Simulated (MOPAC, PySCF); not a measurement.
C3H4O, SMILES `O=CC=C` (C–C–C–O torsion 180°), neutral singlet in the gas phase. 

Cartesian coordinates (Å):
```xyz
8

C     -1.2121    -0.1193     0.0598
C     -0.0460     0.5230     0.0567
C      1.2200    -0.2082    -0.0938
O      2.3106     0.3122    -0.1029
H     -2.1557     0.3986     0.1687
H     -1.2533    -1.1978    -0.0489
H      0.0246     1.5995     0.1632
H      1.1120    -1.3079    -0.2028
```
Charge 0, spin multiplicity 1.

All levels are single points at this geometry (B3LYP-D3(BJ)/def2-TZVPD); Pople sets use spherical d functions. Orbital energies aren't observables, and empty levels follow the basis.

```csv
level,HOMO (eV),LUMO (eV),gap (eV),dipole (D),"vertical IE, Delta-SCF (eV)"
B3LYP-D3(BJ)/def2-TZVPD in PySCF,-7.39,-2.20,5.19,3.40,–
PBE-D3(BJ)/def2-TZVPD in PySCF,-5.99,-3.00,2.99,3.24,–
B3LYP/3-21G in PySCF,-6.79,-1.61,5.17,2.91,–
B3LYP/6-311+G** in PySCF,-7.42,-2.23,5.19,3.46,–
B3LYP/6-31G* in PySCF,-6.97,-1.72,5.26,3.12,9.76
M06-2X/6-31G* in PySCF,-8.96,-0.55,8.41,3.13,–
PBE/6-31G* in PySCF,-5.54,-2.54,3.00,2.96,9.58
SVWN5/6-31G* in PySCF,-5.65,-2.77,2.88,3.03,9.79
HF/3-21G in PySCF,-10.77,2.55,13.32,3.49,–
HF/6-31G* in PySCF,-10.77,2.54,13.31,3.67,–
HF/STO-3G in PySCF,-8.80,6.06,14.86,2.01,–
PM3 in MOPAC,-10.68,-0.23,10.45,2.84,–
PM7 in MOPAC,-10.29,-0.53,9.76,3.34,–
```
